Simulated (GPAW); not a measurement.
# Azulenedithiol between two Al chains: converging a transmission, part 3 of 4

Aim: the cheapest settings that leave the conductance of azulenedithiol between two Al chains unchanged.

GPAW 26.7.0; GPAW LCAO, PAW setups; Landauer transmission from Green's functions with principal layers (ASE), zero bias.

So far, conductance (G₀): step 2 (the reference run) 0.113; step 9 (energies [-2, 2, 0.1] eV) 0.112; step 10 (energies [-2, 2, 0.025] eV) 0.113; step 11 (energies [-2, 2, 0.0125] eV) 0.113; step 13 (broadening 1.00e-6 eV) 0.113. Also open channels of the lead at the Fermi level (one spin): 2 in steps 2, 8, 9, 10 and 13.

### Step 14. Broadening: eta = 0.001

run.py

```python
import json
import numpy as np
from ase import Atoms
from ase.transport.calculators import TransportCalculator
from gpaw import GPAW, FermiDirac
from gpaw.lcao.tools import get_lcao_hamiltonian
from scipy.linalg import eigh

# The junction with lead layers at both ends, along the third cell vector
device = Atoms(
    ['Al', 'Al', 'Al', 'Al', 'Al', 'Al', 'S', 'C', 'H', 'H', 'C', 'C', 'C', 'C', 'H', 'H', 'C', 'C', 'C', 'C', 'C', 'H', 'H', 'S', 'Al', 'Al', 'Al', 'Al', 'Al', 'Al'],
    positions=[
        [7.42838, 4.50000, 1.20000],
        [7.42838, 4.50000, 3.60000],
        [7.42838, 4.50000, 6.00000],
        [7.42838, 4.50000, 8.40000],
        [7.42838, 4.50000, 10.80000],
        [7.42838, 4.50000, 13.20000],
        [5.84340, 4.50010, 14.72573],
        [5.80199, 4.50013, 16.43058],
        [3.67260, 4.50016, 16.85444],
        [7.98937, 4.50013, 16.91706],
        [4.69710, 4.50016, 17.18901],
        [6.97491, 4.50014, 17.28491],
        [5.14405, 4.50019, 18.57050],
        [6.60042, 4.50018, 18.58102],
        [8.57109, 4.50021, 19.42943],
        [3.25000, 4.50021, 19.44718],
        [4.32460, 4.50021, 19.62739],
        [7.51353, 4.50021, 19.68886],
        [7.19636, 4.50024, 20.99233],
        [4.68089, 4.50023, 21.03102],
        [5.88751, 4.50024, 21.63027],
        [3.79379, 4.50024, 21.66780],
        [8.04892, 4.50027, 21.67029],
        [5.87959, 4.50026, 23.39161],
        [7.42838, 4.50000, 24.95406],
        [7.42838, 4.50000, 27.35406],
        [7.42838, 4.50000, 29.75406],
        [7.42838, 4.50000, 32.15406],
        [7.42838, 4.50000, 34.55406],
        [7.42838, 4.50000, 36.95406]],
    cell=[[14.85675, 0.0, 0.0], [0.0, 9.0, 0.0], [0.0, 0.0, 38.15406]],
    pbc=True)

# One principal layer of the lead: the first 4 atoms of the device
lead = Atoms(
    ['Al', 'Al', 'Al', 'Al'],
    positions=[
        [7.42838, 4.50000, 1.20000],
        [7.42838, 4.50000, 3.60000],
        [7.42838, 4.50000, 6.00000],
        [7.42838, 4.50000, 8.40000]],
    cell=[[14.85675, 0.0, 0.0], [0.0, 9.0, 0.0], [0.0, 0.0, 9.6]],
    pbc=True)

settings = dict(mode='lcao', basis='dzp', xc='LDA', h=0.2,
                occupations=FermiDirac(0.1), maxiter=250,
                mixer=dict(beta=0.1, nmaxold=8, weight=100.0),
                convergence=dict(density=0.0001))
energies = np.arange(-2, 2 + 1e-9, 0.05)
eta = 0.001
n1, n2 = 1, 1
# k and -k transmit alike, so half of the mesh across the current serves
mesh = [(i, j) for i in range(n1) for j in range(n2) if (i, j) <= (-i % n1, -j % n2)]
weights = np.array([1 if (i, j) == (-i % n1, -j % n2) else 2 for i, j in mesh]) / (n1 * n2)

# [... helper functions left out ...]
fermi_lead = ground_state(lead, (1, 1, 12), 'lead.txt')
fermi_device = ground_state(device, (1, 1, 2), 'device.txt')
# [... loop over the mesh left out, but for ...]
        # Shift the lead onto the potential of the device's first layer
        shift = ((H[:, 0, 0] - H0[:, 0, 0]) / S0[0, 0]).real.mean()
# [...]
kT = 8.617333e-5 * 500
bias = [0.1, 0.2, 0.5, 1.0, 1.5, 2.0]
# [... integrals and printing left out ...]
```

Command:

```console
$ OMP_NUM_THREADS=1 OPENBLAS_NUM_THREADS=2 python run.py
```

What it wrote:

```text
basis functions: device 342, principal layer 52
Fermi level: lead -3.6714 eV, device -3.4565 eV; lead shifted by -0.0022 eV
largest coupling past the next layer 1.30e-15 eV, largest misfit of the first layer 0.042 eV
  E-E_F (eV)   T (one spin)  channels
    -2.000    6.1132e-04    1.0000
    -1.950    5.1517e-04    1.0000
    -1.900    4.3367e-04    1.0000
    -1.850    3.6417e-04    1.0000
    -1.800    3.0456e-04    1.0000
    -1.750    2.5317e-04    1.0000
    -1.700    2.0865e-04    1.0000
    -1.650    1.6992e-04    1.0000
    -1.600    1.3608e-04    1.0000
    -1.550    1.0639e-04    1.0000
    -1.500    8.0247e-05    1.0000
    -1.450    5.7148e-05    1.0000
    -1.400    3.6648e-05    1.0000
    -1.350    1.8404e-05    1.0000
    -1.300    2.1731e-06    1.0000
    -1.250    2.7598e-10    0.0000
[...]
1.650    1.2856e-01    3.0000
     1.700    1.1176e-01    3.0000
     1.750    9.8884e-02    3.0000
     1.800    9.1330e-02    3.0000
     1.850    2.8811e-02    3.0000
     1.900    6.0490e-02    3.0000
     1.950    5.6451e-02    3.0000
     2.000    5.1680e-02    3.0000
conductance at 500 K: 0.11004 G0 a cell; thermopower -17.9 uV/K
current from the zero-bias T(E) at 0.1 V: 0.84957 uA
current from the zero-bias T(E) at 0.2 V: 1.6817 uA
current from the zero-bias T(E) at 0.5 V: 3.9636 uA
current from the zero-bias T(E) at 1.0 V: 7.2366 uA
current from the zero-bias T(E) at 1.5 V: 12.197 uA
current from the zero-bias T(E) at 2.0 V: 23.48 uA
```

Elapsed: 4.7 min, on 2 threads of Intel Xeon Platinum 8259CL at 2.50GHz (Skylake/Cascade Lake), shared host; peak memory 1.8 GiB.

This step gave:

```
conductance                                    : 0.1100 G₀
thermopower                                    : -17.90 μV/K
largest coupling past the next principal layer : 1.30e-15 eV
transmission at the Fermi level (one spin)     : 0.1135
```

One spin. Table of transmission, zone mean by energy, zero at the Fermi level:

```tsv
energy (eV)	transmission, zone mean
-2.000	6.1e-4
-1.800	3.0e-4
-1.600	1.4e-4
-1.400	3.7e-5
-1.200	5.5e-11
-1.000	3.2e-12
-0.800	0
-0.600	1.1e-12
-0.400	2.2e-4
-0.200	0.0627
0.000	0.113
0.200	0.128
0.400	0.149
0.600	0.220
0.800	0.420
1.000	0.864
1.100	0.947
1.200	0.745
1.400	0.316
1.600	0.150
1.800	0.0913
2.000	0.0517
```

Crossings of the lead's bands, unfolded to its shortest repeat. The open channels, zone mean by energy, zero at the Fermi level:

energy (eV), open channels, zone mean and a bar:
```
    -2.00       1.00 ##########
    -1.90       1.00 ##########
    -1.80       1.00 ##########
    -1.70       1.00 ##########
    -1.55       1.00 ##########
    -1.45       1.00 ##########
    -1.35       1.00 ##########
    -1.25       0.00 
    -1.15       0.00 
    -1.05       0.00 
    -0.90       0.00 
    -0.80       0.00 
    -0.70       0.00 
    -0.60       0.00 
    -0.50       0.00 
    -0.40       2.00 ####################
    -0.25       2.00 ####################
    -0.15       2.00 ####################
    -0.05       2.00 ####################
     0.00       2.00 ####################
     0.05       2.00 ####################
     0.15       2.00 ####################
     0.25       2.00 ####################
     0.40       2.00 ####################
     0.50       2.00 ####################
     0.60       2.00 ####################
     0.70       2.00 ####################
     0.80       2.00 ####################
     0.90       3.00 ##############################
     1.05       3.00 ##############################
     1.15       3.00 ##############################
     1.25       3.00 ##############################
     1.35       3.00 ##############################
     1.45       3.00 ##############################
     1.55       3.00 ##############################
     1.70       3.00 ##############################
     1.80       3.00 ##############################
     1.90       3.00 ##############################
     2.00       3.00 ##############################
```

Not self-consistent under bias; the bias window is split evenly. The current through one cell, from the zero-bias transmission by bias:

```tsv
bias (V)	current through one cell, from the zero-bias transmission (μA)
0.100	0.850
0.200	1.68
0.500	3.96
1.000	7.24
1.500	12.2
2.000	23.5
```

The conductance, 0.110 G₀, lies 2.4 % below that of the base run.

### Step 15. Varying the broadening: eta = 0.01

run.py: that of step 14 with these lines changed.

```diff
@@ -61,3 +61,3 @@
 energies = np.arange(-2, 2 + 1e-9, 0.05)
-eta = 0.001
+eta = 0.01
 n1, n2 = 1, 1
```

What it wrote:

```text
basis functions: device 342, principal layer 52
Fermi level: lead -3.6714 eV, device -3.4565 eV; lead shifted by -0.0022 eV
largest coupling past the next layer 9.93e-16 eV, largest misfit of the first layer 0.042 eV
  E-E_F (eV)   T (one spin)  channels
    -2.000    5.5920e-04    1.0000
    -1.950    4.7116e-04    1.0000
    -1.900    3.9647e-04    1.0000
[...]
1.950    5.0849e-02    3.0000
     2.000    4.6641e-02    3.0000
conductance at 500 K: 0.086725 G0 a cell; thermopower -21.21 uV/K
current from the zero-bias T(E) at 0.1 V: 0.66968 uA
current from the zero-bias T(E) at 0.2 V: 1.3264 uA
current from the zero-bias T(E) at 0.5 V: 3.1379 uA
current from the zero-bias T(E) at 1.0 V: 5.8521 uA
current from the zero-bias T(E) at 1.5 V: 10.102 uA
current from the zero-bias T(E) at 2.0 V: 19.595 uA
```

Run time: 4.6 min. Hardware: 2 threads; peak memory 1.8 GiB.

One spin. The transmission, zone mean by energy, zero at the Fermi level:

```tsv
energy (eV)	transmission, zone mean
-2.00	5.6e-4
-1.90	4.0e-4
-1.80	2.8e-4
-1.70	1.9e-4
-1.55	9.6e-5
-1.45	5.1e-5
-1.35	1.5e-5
-1.25	2.7e-8
-1.15	2.0e-9
-1.05	5.2e-10
-0.90	1.5e-10
-0.80	9.3e-11
-0.70	6.8e-11
-0.60	1.1e-10
-0.50	6.2e-9
-0.40	3.4e-4
-0.25	0.0339
-0.15	0.0580
-0.05	0.0808
0.00	0.0893
0.05	0.0956
0.15	0.103
0.25	0.109
0.40	0.127
0.50	0.150
0.60	0.189
0.70	0.253
0.80	0.359
0.90	0.522
1.05	0.778
1.10	0.781
1.15	0.723
1.25	0.519
1.35	0.340
1.45	0.226
1.55	0.157
1.70	0.0998
1.80	0.0809
1.90	0.0543
2.00	0.0466
```

The conductance, 0.0867 G₀, lies 23 % below that of the base run.

### Step 16. Broadening: eta = 0.05

run.py: that of step 15 with these lines changed.

```diff
@@ -61,3 +61,3 @@
 energies = np.arange(-2, 2 + 1e-9, 0.05)
-eta = 0.01
+eta = 0.05
 n1, n2 = 1, 1
```

What it wrote:

```text
basis functions: device 342, principal layer 52
Fermi level: lead -3.6714 eV, device -3.4565 eV; lead shifted by -0.0022 eV
largest coupling past the next layer 1.25e-15 eV, largest misfit of the first layer 0.042 eV
  E-E_F (eV)   T (one spin)  channels
    -2.000    3.7621e-04    1.0000
    -1.950    3.1688e-04    1.0000
    -1.900    2.6630e-04    1.0000
[...]
1.950    3.2111e-02    3.0000
     2.000    2.9566e-02    3.0000
conductance at 500 K: 0.030522 G0 a cell; thermopower -35.06 uV/K
current from the zero-bias T(E) at 0.1 V: 0.23603 uA
current from the zero-bias T(E) at 0.2 V: 0.46951 uA
current from the zero-bias T(E) at 0.5 V: 1.1449 uA
current from the zero-bias T(E) at 1.0 V: 2.3748 uA
current from the zero-bias T(E) at 1.5 V: 4.5027 uA
current from the zero-bias T(E) at 2.0 V: 8.9521 uA
```

Elapsed: 4.7 min, on 2 threads; peak memory 1.8 GiB.

One spin. Transmission, zone mean against energy, zero at the Fermi level:

```tsv
energy (eV)	transmission, zone mean
-2.00	3.8e-4
-1.85	2.2e-4
-1.70	1.3e-4
-1.60	7.9e-5
-1.45	3.0e-5
-1.30	2.3e-6
-1.15	4.6e-8
-1.05	1.2e-8
-0.90	3.8e-9
-0.75	1.9e-9
-0.60	2.6e-9
-0.50	1.1e-7
-0.35	0.00107
-0.20	0.0113
-0.05	0.0264
0.00	0.0311
0.05	0.0354
0.20	0.0455
0.35	0.0564
0.50	0.0750
0.60	0.0958
0.75	0.150
0.90	0.246
1.05	0.341
1.10	0.343
1.15	0.325
1.30	0.214
1.45	0.127
1.60	0.0788
1.70	0.0601
1.85	0.0391
2.00	0.0296
```

The conductance, 0.0305 G₀, lies 73 % below that of the base run.

### Step 17. Convergence in the broadening

The runs and the base run on one axis.

This step: convergence of the conductance (GPAW 26.7.0).

Table of conductance by log10 of the broadening in eV:

```tsv
log10 of the broadening in eV	conductance (G₀)
-6.00	0.113
-4.00	0.113
-3.00	0.110
-2.00	0.0867
-1.30	0.0305
```

### Step 18. Lead periods between scatterer and principal layer, 26 atoms: buffer = 0

Lead periods next to the scatterer let its potential die away before the semi-infinite lead is joined.

This step: GPAW LCAO, PAW setups; Landauer transmission from Green's functions with principal layers (ASE), zero bias (GPAW 26.7.0).

System of this step: azulenedithiol between two Al chains. The cell holds 26 atoms: 8 Al, 2 S, 10 C and 6 H. Cell: a = 14.857 Å, b = 9.000 Å, c = 28.554 Å, α = 90.0°, β = 90.0°, γ = 90.0°. Regions: left lead, 4 atoms (4 Al); channel, 18 atoms (2 S, 10 C and 6 H); right lead, 4 atoms (4 Al). Vacuum lies along a and b. The structure is stacked along c, and the current runs across the ab planes.

run.py

```python
import json
import numpy as np
from ase import Atoms
from ase.transport.calculators import TransportCalculator
from gpaw import GPAW, FermiDirac
from gpaw.lcao.tools import get_lcao_hamiltonian
from scipy.linalg import eigh

# The junction with lead layers at both ends, along the third cell vector
device = Atoms(
    ['Al', 'Al', 'Al', 'Al', 'S', 'C', 'H', 'H', 'C', 'C', 'C', 'C', 'H', 'H', 'C', 'C', 'C', 'C', 'C', 'H', 'H', 'S', 'Al', 'Al', 'Al', 'Al'],
    positions=[
        [7.42838, 4.50000, 1.20000],
        [7.42838, 4.50000, 3.60000],
        [7.42838, 4.50000, 6.00000],
        [7.42838, 4.50000, 8.40000],
        [5.84340, 4.50010, 9.92573],
        [5.80199, 4.50013, 11.63058],
        [3.67260, 4.50016, 12.05444],
        [7.98937, 4.50013, 12.11706],
        [4.69710, 4.50016, 12.38901],
        [6.97491, 4.50014, 12.48491],
        [5.14405, 4.50019, 13.77050],
        [6.60042, 4.50018, 13.78102],
        [8.57109, 4.50021, 14.62943],
        [3.25000, 4.50021, 14.64718],
        [4.32460, 4.50021, 14.82739],
        [7.51353, 4.50021, 14.88886],
        [7.19636, 4.50024, 16.19233],
        [4.68089, 4.50023, 16.23102],
        [5.88751, 4.50024, 16.83027],
        [3.79379, 4.50024, 16.86780],
        [8.04892, 4.50027, 16.87029],
        [5.87959, 4.50026, 18.59161],
        [7.42838, 4.50000, 20.15406],
        [7.42838, 4.50000, 22.55406],
        [7.42838, 4.50000, 24.95406],
        [7.42838, 4.50000, 27.35406]],
    cell=[[14.85675, 0.0, 0.0], [0.0, 9.0, 0.0], [0.0, 0.0, 28.55406]],
    pbc=True)

# One principal layer of the lead: the first 4 atoms of the device
lead = Atoms(
    ['Al', 'Al', 'Al', 'Al'],
    positions=[
        [7.42838, 4.50000, 1.20000],
        [7.42838, 4.50000, 3.60000],
        [7.42838, 4.50000, 6.00000],
        [7.42838, 4.50000, 8.40000]],
    cell=[[14.85675, 0.0, 0.0], [0.0, 9.0, 0.0], [0.0, 0.0, 9.6]],
    pbc=True)

settings = dict(mode='lcao', basis='dzp', xc='LDA', h=0.2,
                occupations=FermiDirac(0.1), maxiter=250,
                mixer=dict(beta=0.1, nmaxold=8, weight=100.0),
                convergence=dict(density=0.0001))
energies = np.arange(-2, 2 + 1e-9, 0.05)
eta = 0.0001
n1, n2 = 1, 1
# k and -k transmit alike, so half of the mesh across the current serves
mesh = [(i, j) for i in range(n1) for j in range(n2) if (i, j) <= (-i % n1, -j % n2)]
weights = np.array([1 if (i, j) == (-i % n1, -j % n2) else 2 for i, j in mesh]) / (n1 * n2)

# [... helper functions left out ...]
fermi_lead = ground_state(lead, (1, 1, 12), 'lead.txt')
fermi_device = ground_state(device, (1, 1, 3), 'device.txt')
# [... loop over the mesh left out, but for ...]
        # Shift the lead onto the potential of the device's first layer
        shift = ((H[:, 0, 0] - H0[:, 0, 0]) / S0[0, 0]).real.mean()
# [...]
kT = 8.617333e-5 * 500
bias = [0.1, 0.2, 0.5, 1.0, 1.5, 2.0]
# [... integrals and printing left out ...]
```

What it wrote:

```text
basis functions: device 290, principal layer 52
Fermi level: lead -3.6714 eV, device -3.3778 eV; lead shifted by -0.0466 eV
largest coupling past the next layer 1.00e-15 eV, largest misfit of the first layer 2.213 eV
  E-E_F (eV)   T (one spin)  channels
    -2.000    6.3089e-04    1.0000
    -1.950    5.3529e-04    1.0000
    -1.900    4.5341e-04    1.0000
    -1.850    3.8273e-04    1.0000
    -1.800    3.2130e-04    1.0000
    -1.750    2.6756e-04    1.0000
    -1.700    2.2026e-04    1.0000
    -1.650    1.7842e-04    1.0000
    -1.600    1.4121e-04    1.0000
    -1.550    1.0798e-04    1.0000
    -1.500    7.8191e-05    1.0000
    -1.450    5.1382e-05    1.0000
    -1.400    2.7192e-05    1.0000
    -1.350    5.3076e-06    1.0000
    -1.300    8.1505e-12    0.0000
    -1.250    1.9024e-12    0.0000
[...]
1.650    1.2967e-01    3.0000
     1.700    1.1270e-01    3.0000
     1.750    9.9718e-02    3.0000
     1.800    9.2740e-02    3.0000
     1.850    4.5670e-02    3.0000
     1.900    6.0908e-02    3.0000
     1.950    5.6442e-02    3.0000
     2.000    5.1515e-02    3.0000
conductance at 500 K: 0.11738 G0 a cell; thermopower -13.31 uV/K
current from the zero-bias T(E) at 0.1 V: 0.90598 uA
current from the zero-bias T(E) at 0.2 V: 1.7915 uA
current from the zero-bias T(E) at 0.5 V: 4.1735 uA
current from the zero-bias T(E) at 1.0 V: 7.5017 uA
current from the zero-bias T(E) at 1.5 V: 12.577 uA
current from the zero-bias T(E) at 2.0 V: 24.178 uA
```

Wall time 2.2 min (2 threads); peak memory 1.5 GiB.

Numbers from this step:

```yaml
conductance: 0.1174 G₀
thermopower: -13.31 μV/K
largest_coupling_past_the_next_principal_layer: 1.00e-15 eV
largest_misfit_of_the_first_principal_layer: 2.213 eV
shift_that_aligns_the_lead: -0.04661 eV
basis_functions_of_the_junction: 290
transmission_at_the_fermi_level_one_spin: 0.1211
```

One spin. Table of transmission, zone mean by energy, zero at the Fermi level:

```tsv
energy (eV)	transmission, zone mean
-2.000	6.3e-4
-1.800	3.2e-4
-1.600	1.4e-4
-1.400	2.7e-5
-1.200	0
-1.000	0
-0.800	0
-0.600	1.0e-12
-0.400	0.00505
-0.200	0.0695
0.000	0.121
0.200	0.129
0.400	0.152
0.600	0.225
0.800	0.430
1.000	0.891
1.050	0.967
1.200	0.743
1.400	0.316
1.600	0.151
1.800	0.0927
2.000	0.0515
```

Crossings of the lead's bands, unfolded to its shortest repeat. Table of open channels, zone mean by energy, zero at the Fermi level:

```tsv
energy (eV)	open channels, zone mean
-2.00	1
-1.85	1
-1.70	1
-1.60	1
-1.45	1
-1.30	0
-1.15	0
-1.05	0
-0.90	0
-0.75	0
-0.60	0
-0.50	0
-0.35	2
-0.20	2
-0.05	2
0.00	2
0.05	2
0.20	2
0.35	2
0.50	2
0.60	2
0.75	2
0.90	3
1.05	3
1.15	3
1.30	3
1.45	3
1.60	3
1.70	3
1.85	3
2.00	3
```

Not self-consistent under bias; the bias window is split evenly. Current through one cell, from the zero-bias transmission against bias:

```tsv
bias (V)	current through one cell, from the zero-bias transmission (μA)
0.100	0.906
0.200	1.79
0.500	4.17
1.000	7.50
1.500	12.6
2.000	24.2
```

The conductance, 0.117 G₀, lies 4.2 % above that of the base run. Couplings past the next layer reach 1.0e-15 eV, small enough to drop; the matrix elements of the cell's first layer differ from the bulk lead's by up to 2.2 eV. That layer keeps its own values in the calculation, and only beyond it is the lead taken as perfect.

(Continued in part 4 of 4.)

[Logs are printed without paths, hosts, clocks, repeated set-up lines and the standing remarks that a program may print on its own settings, such as how far it seeks lower states.]

[Hosts, paths, dates, database ids (printed as entryN), source tags and the programs' standing remarks are cut or masked in the printed files.]
